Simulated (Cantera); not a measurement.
Input (Python, Cantera) and output of one run.

```python
import numpy as np
import cantera as ct

gas_names = """
    NF3 F N2O N
""".split()
cond_names = """
    Li(cr) Li(L) Li3N(s) LiF(s) LiF(L) Li2O(s) Li2O(L)
""".split()


# ... load() reads the species with a 1 bar reference pressure and builds the phases ...
species = {s.name: s for s in load("nasa_gas.yaml", gas_names) + load("nasa_condensed.yaml", cond_names)}
# Each term lists the table entries of one substance; the one whose range holds T is used.
reactions = {
    '3 Li + NF3(g) = Li3N + 3 F(g)':
        [(-3, ['Li(cr)', 'Li(L)']), (-1, ['NF3']), (1, ['Li3N(s)']), (3, ['F'])],
    '2 LiF + N2O(g) = 2 N(g) + Li2O + 2 F(g)':
        [(-2, ['LiF(s)', 'LiF(L)']), (-1, ['N2O']), (2, ['N']), (1, ['Li2O(s)', 'Li2O(L)']), (2, ['F'])],
}


def pick(names, T):
    return next(species[n] for n in names if species[n].thermo.min_temp <= T <= species[n].thermo.max_temp)


results = []
for label, terms in reactions.items():
    print(label)
    print("     T/K   dH/kJ  dS/(J/K)   dG/kJ   log10 K")
    for T in [423, 523, 623, 723, 823, 923, 1023]:
        used = [(nu, pick(names, T)) for nu, names in terms]
        dH = sum(nu * s.thermo.h(T) for nu, s in used) / 1e6
        dS = sum(nu * s.thermo.s(T) for nu, s in used) / 1e3
        dG = dH - T * dS / 1e3
        logK = -dG * 1e6 / (ct.gas_constant * T * np.log(10))
        results.append((label, T, dH, dS, dG, logK, [s.name for _, s in used]))
        print(f"{T:8g} {dH:8.1f} {dS:8.1f} {dG:8.1f} {logK:8.2f}")
```

Output:

```
3 Li + NF3(g) = Li3N + 3 F(g)
     T/K   dH/kJ  dS/(J/K)   dG/kJ   log10 K
     423    206.8    195.0    124.3   -15.35
     523    198.3    176.3    106.1   -10.60
     623    199.3    177.9     88.4    -7.41
     723    200.8    180.2     70.5    -5.09
     823    203.1    183.1     52.4    -3.32
     923    206.0    186.5     33.9    -1.92
    1023    209.7    190.2     15.1    -0.77
2 LiF + N2O(g) = 2 N(g) + Li2O + 2 F(g)
     T/K   dH/kJ  dS/(J/K)   dG/kJ   log10 K
     423   1659.7    376.4   1500.5  -185.29
     523   1660.9    378.9   1462.7  -146.09
     623   1661.7    380.4   1424.8  -119.46
     723   1662.2    381.1   1386.7  -100.18
     823   1662.4    381.3   1348.6   -85.59
     923   1662.3    381.3   1310.4   -74.16
    1023   1662.3    380.8   1272.7   -64.99
```

Source: NASA polynomial tables (part measured, part estimated), evaluated in Cantera. Condensed species are held in their standard states even where they would react or evaporate.
